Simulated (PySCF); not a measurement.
Gas-phase reaction: 2 GeH4 + GeHCl3 ⇌ 3 GeH3Cl

Energies from PySCF, thermal terms from the rigid-rotor harmonic-oscillator model, ideal gas at 1 bar. † marks an energy on the PBE0/def2-TZVP geometry and frequencies; other levels use their own. MP2 and CCSD(T) freeze the core. 6-31G* has spherical d functions here. All species are closed-shell singlets. B3LYP is the form with VWN-RPA correlation. Ge: all electrons, no relativistic terms. MP2 isn't extrapolated to the basis-set limit; its ΔH°(298 K) is 17.6 kJ in def2-SVP and 9.8 kJ in def2-TZVPP. CCSD(T) isn't extrapolated to the basis-set limit; its ΔH°(298 K) is 16.6 kJ in def2-SVP and 8.4 kJ in def2-TZVPP. The harmonic model lacks anharmonicity and excited electronic states, which grow with temperature; levels with a mode under 35 cm⁻¹ are left out.

ΔH° and ΔS° at 298 K: B3LYP/def2-TZVP† 2 kJ, 27 J/K; BLYP/def2-TZVP† 5 kJ, 27 J/K; CCSD(T)/def2-SVP† 17 kJ, 27 J/K; CCSD(T)/def2-TZVPP† 8 kJ, 27 J/K; HF/6-31G* -16 kJ, 29 J/K; MP2/def2-SVP† 18 kJ, 27 J/K.

With the heat capacities included, give log10 K (1 bar) at 500, 800, 1000, 1200, 1600 K from B3LYP/def2-TZVP†, BLYP/def2-TZVP†, CCSD(T)/def2-SVP†, CCSD(T)/def2-TZVPP†, HF/6-31G*, MP2/def2-SVP†.


```tsv
T (K)	B3LYP/def2-TZVP†	BLYP/def2-TZVP†	CCSD(T)/def2-SVP†	CCSD(T)/def2-TZVPP†	HF/6-31G*	MP2/def2-SVP†
500	1.2	0.9	-0.3	0.5	3.1	-0.4
800	1.2	1.1	0.3	0.8	2.5	0.2
1000	1.2	1.1	0.5	0.9	2.2	0.4
1200	1.2	1.1	0.6	1.0	2.1	0.6
1600	1.2	1.2	0.8	1.0	1.9	0.7
```
